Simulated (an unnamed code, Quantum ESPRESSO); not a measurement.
# C6 chain between two In chains: ballistic transmission, part 3 of 4

How well does the junction conduct in the ballistic limit? It is: C6 chain between two In chains.

Quantum ESPRESSO 7.5; plane-wave DFT, PBE, GBRV ultrasoft pseudopotentials; cross-check by the unnamed code with PAW datasets.

So far. Step 2 (Ground state): The run needed 36 iterations to bring the estimated error under 1e-07 Ry; the largest force on any atom, held or free, is 1.73 eV/Å. Step 3 (Transmission with pwcond.x): At no point does T exceed the number of channels.

## (4) The open system, with ewind = 2.0 and epsproj = 0.001

Level of this step: transmission by pwcond, lead and junction from one cell; plane-wave DFT, PBE, GBRV ultrasoft pseudopotentials (Quantum ESPRESSO).

A sensitivity test on the input.

Contents of cond.w.in:

```
&inputcond
  outdir = './out'
  prefixt = 'scf'
  tran_file = 'cond.w.dat'
  bdl = 0.7866666667
  bds = 4.9348533333
  ikind = 1
  ewind = 2.0
  epsproj = 0.001
  nz1 = 7
  energy0 = 2.0
  denergy = -0.1
/
1
  0.00000000 0.00000000 1.00000000
41
```

Started as:

```bash
> OMP_NUM_THREADS=1 mpirun -n 4 pwcond.x -in cond.w.in > cond.w.out
```

Log:

```text
[banner, memory and clock lines left out]
Program PWCOND v.7.5 starts
[citation notice left out]

[...]
./out/scf.save/

[...]
negative rho (up, down):  8.643E-03 0.000E+00
     Reading collected, re-writing distributed wavefunctions

===== INPUT FILE containing all the regions =====

     GEOMETRY:

     lattice parameter (alat)  =      14.1729  a.u.
     the volume                =   14049.2985 (a.u.)^3
     the cross section         =     200.8724 (a.u.)^2
     l of the unit cell        =       4.9349 (alat)
     number of atoms/cell      =           16
     number of atomic types    =            2

     crystal axes: (cart. coord. in units of alat)
               a(1) = (  1.0000  0.0000  0.0000 )
               a(2) = (  0.0000  1.0000  0.0000 )
               a(3) = (  0.0000  0.0000  4.9349 )

   Cartesian axes

     site n.     atom                  positions (alat units)
          1        In     tau(  1)=(  0.5000  0.5000  4.9349  )
          2        In     tau(  2)=(  0.5000  0.5000  0.3933  )
          3        In     tau(  3)=(  0.5000  0.5000  0.7867  )
          4        In     tau(  4)=(  0.5000  0.5000  1.1800  )
          5        In     tau(  5)=(  0.5000  0.5000  1.5733  )
          6        C      tau(  6)=(  0.5000  0.5000  1.8461  )
          7        C      tau(  7)=(  0.5000  0.5000  2.0101  )
          8        C      tau(  8)=(  0.5000  0.5000  2.1888  )
          9        C      tau(  9)=(  0.5000  0.5000  2.3528  )
         10        C      tau( 10)=(  0.5000  0.5000  2.5314  )
         11        C      tau( 11)=(  0.5000  0.5000  2.6954  )
         12        In     tau( 12)=(  0.5000  0.5000  2.9682  )
         13        In     tau( 13)=(  0.5000  0.5000  3.3615  )
         14        In     tau( 14)=(  0.5000  0.5000  3.7549  )
         15        In     tau( 15)=(  0.5000  0.5000  4.1482  )
         16        In     tau( 16)=(  0.5000  0.5000  4.5415  )

     nr1s                      =           54
     nr2s                      =           54
     nr3s                      =          270
     nr1sx                     =           54
     nr2sx                     =           54
     nr3sx                     =          270
     nr1                       =           60
     nr2                       =           60
     nr3                       =          300
     nr1x                      =           60
     nr2x                      =           60
     nr3x                      =          300

 _______________________________
  Radii of nonlocal spheres:

     type       ibeta     ang. mom.          radius (alat units)
       In         1         0                    0.1706
       In         2         0                    0.1706
       In         3         1                    0.1706
       In         4         1                    0.1706
       In         5         2                    0.1706
       In         6         2                    0.1706
       C          1         0                    0.0930
       C          2         0                    0.0930
       C          3         1                    0.0930
       C          4         1                    0.0930
----- General information -----

--- T calc. with identical leads (ikind=1) ---

     nrx                       =           54
     nry                       =           54
     nz1                       =            7

     energy0               =         2.0E+00
     denergy               =        -1.0E-01
     nenergy               =         41
     ecut2d                =         3.4E+01
     ewind                 =         2.0E+00
     epsproj               =         1.0E-03

     number of k_|| points=    1
                       cryst. coord.
        k(    1) = (   0.0000000   0.0000000), wk =   1.0000000
----- Information about left/right lead -----

     nocros                   =           18
     noins                    =           18
     norb                     =           54
     norbf                    =          210
     nrz                      =           43

      iorb      type   ibeta   ang. mom.   m       position (alat)
        1        1       1        0        1   taunew(   1)=(  0.5000  0.5000  0.0000)
        2        1       2        0        1   taunew(   2)=(  0.5000  0.5000  0.0000)
[...]
54        1       6        2        5   taunew(  54)=(  0.5000  0.5000  0.7867)
    k slab    z(k)  z(k+1)     crossing(iorb=1,norb)
    1   0.0000 0.0183 0.0183   111111111111111111000000000000000000000000000000000000
    2   0.0183 0.0366 0.0183   111111111111111111000000000000000000000000000000000000
[...]
43   0.7684 0.7867 0.0183   000000000000000000000000000000000000111111111111111111
----- Information about scattering region -----

     noins                    =          174
     norb                     =          210
     norbf                    =          210
     nrz                      =          227

      iorb      type   ibeta   ang. mom.   m       position (alat)
        1        1       1        0        1   taunew(   1)=(  0.5000  0.5000 -0.0000)
        2        1       2        0        1   taunew(   2)=(  0.5000  0.5000 -0.0000)
[...]
210        1       6        2        5   taunew( 210)=(  0.5000  0.5000  4.1482)
 ngper, shell number =          545          70
 ngper, n2d =          545          63
---  E-Ef =    2.0000000  k =    0.0000000   0.0000000
---  ie =          1  ik =          1
 Nchannels of the left tip =            3
 Right moving states:
   k1(2pi/a)   k2(2pi/a)   E-Ef (eV)
   0.3103518   0.0000092   2.0000000
  -0.3180678   0.0000047   2.0000000
  -0.3180678   0.0000047   2.0000000
 Left moving states:
   k1(2pi/a)   k2(2pi/a)   E-Ef (eV)
  -0.3103516   0.0000092   2.0000000
   0.3180678   0.0000047   2.0000000
   0.3180678   0.0000047   2.0000000

 to transmit
 Band j to band i transmissions and reflections:
    j         i     |T_ij|^2    |R_ij|^2

    1 -->     1     0.00000     1.00000
    1 -->     2     0.00000     0.00000
    1 -->     3     0.00000     0.00000
   Total T_j, R_j =    0.00000  1.00000

    2 -->     1     0.00000     0.00000
    2 -->     2     0.99973     0.00001
    2 -->     3     0.00000     0.00026
   Total T_j, R_j =    0.99973  0.00027

    3 -->     1     0.00000     0.00000
    3 -->     2     0.00000     0.00026
    3 -->     3     0.99973     0.00001
   Total T_j, R_j =    0.99973  0.00027

E-Ef(ev), T(x2 spins) =    2.0000000   3.9989275
---  E-Ef =    1.9000000  k =    0.0000000   0.0000000
---  ie =          2  ik =          1
 Nchannels of the left tip =            3
 Right moving states:
   k1(2pi/a)   k2(2pi/a)   E-Ef (eV)
   0.3024790   0.0000092   1.9000000
  -0.3359940   0.0000047   1.9000000
  -0.3359940   0.0000047   1.9000000
 Left moving states:
   k1(2pi/a)   k2(2pi/a)   E-Ef (eV)
  -0.3024788   0.0000092   1.9000000
   0.3359940   0.0000047   1.9000000
   0.3359940   0.0000047   1.9000000

 to transmit
 Band j to band i transmissions and reflections:
    j         i     |T_ij|^2    |R_ij|^2

    1 -->     1     0.00001     0.99999
    1 -->     2     0.00000     0.00000
    1 -->     3     0.00000     0.00000
   Total T_j, R_j =    0.00001  0.99999

    2 -->     1     0.00000     0.00000
    2 -->     2     0.99989     0.00001
    2 -->     3     0.00000     0.00011
   Total T_j, R_j =    0.99989  0.00011

    3 -->     1     0.00000     0.00000
    3 -->     2     0.00000     0.00011
    3 -->     3     0.99989     0.00001
   Total T_j, R_j =    0.99989  0.00011

E-Ef(ev), T(x2 spins) =    1.9000000   3.9995652
---  E-Ef =    1.8000000  k =    0.0000000   0.0000000
---  ie =          3  ik =          1
 Nchannels of the left tip =            3
 Right moving states:
   k1(2pi/a)   k2(2pi/a)   E-Ef (eV)
   0.2945652   0.0000092   1.8000000
  -0.3541612   0.0000047   1.8000000
  -0.3541612   0.0000047   1.8000000
 Left moving states:
   k1(2pi/a)   k2(2pi/a)   E-Ef (eV)
  -0.2945650   0.0000092   1.8000000
   0.3541612   0.0000047   1.8000000
   0.3541612   0.0000047   1.8000000

 to transmit
 Band j to band i transmissions and reflections:
    j         i     |T_ij|^2    |R_ij|^2

    1 -->     1     0.00001     0.99999
    1 -->     2     0.00000     0.00000
    1 -->     3     0.00000     0.00000
   Total T_j, R_j =    0.00001  0.99999

    2 -->     1     0.00000     0.00000
    2 -->     2     0.99997     0.00000
    2 -->     3     0.00000     0.00003
   Total T_j, R_j =    0.99997  0.00003

    3 -->     1     0.00000     0.00000
    3 -->     2     0.00000     0.00003
    3 -->     3     0.99997     0.00000
   Total T_j, R_j =    0.99997  0.00003

E-Ef(ev), T(x2 spins) =    1.8000000   3.9999008
[... further energies and points left out ...]
---  E-Ef =   -1.8000000  k =    0.0000000   0.0000000
---  ie =         39  ik =          1
 Nchannels of the left tip =            0
 Right moving states:
   k1(2pi/a)   k2(2pi/a)   E-Ef (eV)
 Left moving states:
   k1(2pi/a)   k2(2pi/a)   E-Ef (eV)

 to transmit
          E-Ef(ev), T =   -1.8000000   0.0000000
---  E-Ef =   -1.9000000  k =    0.0000000   0.0000000
---  ie =         40  ik =          1
 Nchannels of the left tip =            0
 Right moving states:
   k1(2pi/a)   k2(2pi/a)   E-Ef (eV)
 Left moving states:
   k1(2pi/a)   k2(2pi/a)   E-Ef (eV)

 to transmit
          E-Ef(ev), T =   -1.9000000   0.0000000
---  E-Ef =   -2.0000000  k =    0.0000000   0.0000000
---  ie =         41  ik =          1
 Nchannels of the left tip =            1
 Right moving states:
   k1(2pi/a)   k2(2pi/a)   E-Ef (eV)
  -0.0217256   0.0000078  -2.0000000
 Left moving states:
   k1(2pi/a)   k2(2pi/a)   E-Ef (eV)
   0.0217257   0.0000077  -2.0000000

 to transmit
 Band j to band i transmissions and reflections:
    j         i     |T_ij|^2    |R_ij|^2

    1 -->     1     0.00001     0.99999
   Total T_j, R_j =    0.00001  0.99999

E-Ef(ev), T(x2 spins) =   -2.0000000   0.0000134
   T_tot     2.00000      0.39989E+01
   T_tot     1.90000      0.39996E+01
   T_tot     1.80000      0.39999E+01
   T_tot     1.70000      0.40000E+01
   T_tot     1.60000      0.40000E+01
   T_tot     1.50000      0.39998E+01
   T_tot     1.40000      0.39986E+01
   T_tot     1.30000      0.39914E+01
   T_tot     1.20000      0.39632E+01
   T_tot     1.10000      0.37818E+01
   T_tot     1.00000      0.39504E+01
   T_tot     0.90000      0.38168E+01
   T_tot     0.80000      0.36701E+01
   T_tot     0.70000      0.34980E+01
   T_tot     0.60000      0.32836E+01
   T_tot     0.50000      0.30064E+01
   T_tot     0.40000      0.26858E+01
   T_tot     0.30000      0.24060E+01
   T_tot     0.20000      0.22684E+01
   T_tot     0.10000      0.23009E+01
   T_tot    -0.00000      0.22661E+01
   T_tot    -0.10000      0.19547E+01
   T_tot    -0.20000      0.15552E-04
   T_tot    -0.30000      0.14979E-04
   T_tot    -0.40000      0.14337E-04
   T_tot    -0.50000      0.13609E-04
   T_tot    -0.60000      0.12771E-04
   T_tot    -0.70000      0.11779E-04
   T_tot    -0.80000      0.10566E-04
   T_tot    -0.90000      0.90189E-05
   T_tot    -1.00000      0.69428E-05
   T_tot    -1.10000      0.39812E-05
   T_tot    -1.20000      0.00000E+00
   T_tot    -1.30000      0.00000E+00
   T_tot    -1.40000      0.00000E+00
   T_tot    -1.50000      0.00000E+00
   T_tot    -1.60000      0.00000E+00
   T_tot    -1.70000      0.00000E+00
   T_tot    -1.80000      0.00000E+00
   T_tot    -1.90000      0.00000E+00
   T_tot    -2.00000      0.13351E-04

[...]
```

The changed values were drawn from a wide range, not chosen for quality; the comparison shows what they did here together.

Beside the run it was changed from:

```csv
quantity,this run,unchanged run,difference
"transmission at the Fermi level, one spin",1.133,1.151,-0.018
"lead channels at the Fermi level, one spin",3,3,0
```

Over all energies T moves by up to 0.025, at -0.1 eV.

The physical values in this table move by up to 1.5 %.

(Continued in part 4 of 4.)

[Logs are printed without paths, hosts, clocks, repeated set-up lines and the standing remarks that a program may print on its own settings, such as how far it seeks lower states.]

[Hosts, paths, dates, database ids (printed as entryN), source tags and the programs' standing remarks are cut or masked in the printed files.]

[Maps of the electrostatic potential energy from the unnamed code leave out the sawtooth potential of an applied field or a dipole correction, so their vacuum need not be flat; planar profiles and work functions include it.]
